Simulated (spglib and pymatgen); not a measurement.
NaSr₂(FeAs)₆: one structure

This cell was written in a non-standard basis with a shifted origin.

```yaml
crystal:
  lattice:
    - [7.90890, -1.47079, -3.00048]
    - [-4.19883, -4.17289, -2.72635]
    - [4.76820, 6.76073, -2.11142]
  atoms:
    - { symbol: As, position: [0.70327, 0.83901, 0.62563] }
    - { symbol: As, position: [0.37189, 0.17638, 0.29132] }
    - { symbol: As, position: [0.17553, 0.65384, 0.38950] }
    - { symbol: As, position: [0.03419, 0.50922, 0.96017] }
    - { symbol: As, position: [0.84415, 0.99121, 0.05519] }
    - { symbol: As, position: [0.51323, 0.32100, 0.72065] }
    - { symbol: Fe, position: [0.60715, 0.33011, 0.42364] }
    - { symbol: Fe, position: [0.60715, 0.83021, 0.92374] }
    - { symbol: Fe, position: [0.94027, 0.00001, 0.75708] }
    - { symbol: Fe, position: [0.27371, 0.66481, 0.09011] }
    - { symbol: Fe, position: [0.27371, 0.16541, 0.59071] }
    - { symbol: Fe, position: [0.94027, 0.50011, 0.25718] }
    - { symbol: Na, position: [0.27371, 0.91511, 0.84041] }
    - { symbol: Sr, position: [0.59967, 0.57744, 0.17743] }
    - { symbol: Sr, position: [0.94775, 0.25278, 0.50339] }
```

Q: Reduce this cell to its standard setting and name the space group.

A: Monoclinic, point group 2/m, Pearson symbol mS30; the primitive cell holds 15 atoms. Sites, in one of the equivalent choices of origin:

Space group C2/m (No. 12); a = 16.2617 Å, b = 5.5159 Å, c = 6.5174 Å, α = γ = 90.00°, β = 110.88°

```json
[
 {"atom": "Na", "site": "2a", "symmetry": "2/m", "x": "0.0000", "y": "0.0000", "z": "0.0000"},
 {"atom": "Sr", "site": "4i", "symmetry": "m", "x": "0.1630", "y": "0.5000", "z": "0.3253"},
 {"atom": "Fe", "site": "8j", "symmetry": "1", "x": "0.3333", "y": "0.2500", "z": "0.1682"},
 {"atom": "Fe", "site": "4h", "symmetry": "2", "x": "0.5000", "y": "0.2503", "z": "0.5000"},
 {"atom": "As", "site": "4i", "symmetry": "m", "x": "0.1198", "y": "0.0000", "z": "0.5256"},
 {"atom": "As", "site": "4i", "symmetry": "m", "x": "0.2148", "y": "0.0000", "z": "0.1387"},
 {"atom": "As", "site": "4i", "symmetry": "m", "x": "0.4509", "y": "0.0000", "z": "0.1896"}
]
```

Structure: Materials Project mp-1220955, relaxed with DFT. (spglib and pymatgen; tolerance 0.01 Å.)
